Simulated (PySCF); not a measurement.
Mo(NH)(S)(F)(NH2) (FH3MoN2S), SMILES [NH]=[Mo]([NH2])([F])=[S], multiplicity 1. Atoms are numbered in the order given.

```xyz
8

Mo    -0.1038    -0.0150    -0.1809
N      0.6494    -0.9713    -1.3831
H      1.3243    -1.6625    -1.7079
S      0.9012    -0.2208     1.6710
F     -1.8920    -0.4951    -0.0309
N      0.0874     1.7803    -0.7961
H      0.4004     2.0364    -1.7279
H      0.0843     2.5810    -0.1685
```

Geometry optimised at PBE0-D3(BJ)/def2-SVP. The multiplicity is an assumed one; no other spin state was optimised. The structure was generated by enumeration; whether it is a known compound was not checked. The def2 effective core potentials stand for the cores of Mo; spin–orbit coupling is left out. The values are those of a single conformer.

Calculation: TDA-ωB97X/def2-SVPD (PySCF).

Vertical excitations. Gas-phase values at a fixed geometry.

### Question
Give excitation energies, oscillator strengths and character. (An estimate is asked for; the answer gives what the named calculation found.)

### Answer

```
state  energy (eV)  λ (nm)      f                                                                   main pairs
-----  -----------  ------  -----  ---------------------------------------------------------------------------
S1            3.35     370  0.000                                                               HOMO→LUMO 94 %
S2            3.75     330  0.001                                           HOMO→LUMO+1 58 %, HOMO−1→LUMO 39 %
S3            3.97     312  0.011                                                           HOMO−1→LUMO+1 87 %
S4            4.43     280  0.021                         HOMO−2→LUMO 43 %, HOMO−1→LUMO 23 %, HOMO→LUMO+1 15 %
S5            4.61     269  0.015     HOMO−2→LUMO 41 %, HOMO−2→LUMO+1 17 %, HOMO→LUMO+2 12 %, HOMO→LUMO+1 10 %
S6            4.97     249  0.009                       HOMO−2→LUMO+1 47 %, HOMO→LUMO+2 25 %, HOMO−3→LUMO 10 %
S7            5.13     242  0.002      HOMO−3→LUMO+1 33 %, HOMO→LUMO+3 27 %, HOMO−3→LUMO 11 %, HOMO−5→LUMO 7 %
S8            5.29     234  0.002  HOMO−3→LUMO+1 35 %, HOMO→LUMO+3 33 %, HOMO−1→LUMO+2 10 %, HOMO−1→LUMO+3 6 %
S9            5.39     230  0.014                     HOMO−1→LUMO+2 57 %, HOMO−1→LUMO+3 12 %, HOMO→LUMO+2 11 %
S10           5.48     226  0.045    HOMO−1→LUMO+2 19 %, HOMO−4→LUMO 18 %, HOMO→LUMO+2 15 %, HOMO−1→LUMO+3 7 %
T1            3.01     412      0                           HOMO−1→LUMO 59 %, HOMO→LUMO 22 %, HOMO→LUMO+1 10 %
T2            3.07     404      0                                             HOMO→LUMO 70 %, HOMO−1→LUMO 15 %
T3            3.31     375      0                                           HOMO→LUMO+1 78 %, HOMO−1→LUMO 15 %
T4            3.55     349      0                                                           HOMO−1→LUMO+1 91 %
```
Triplets are in the Tamm–Dancoff approximation.
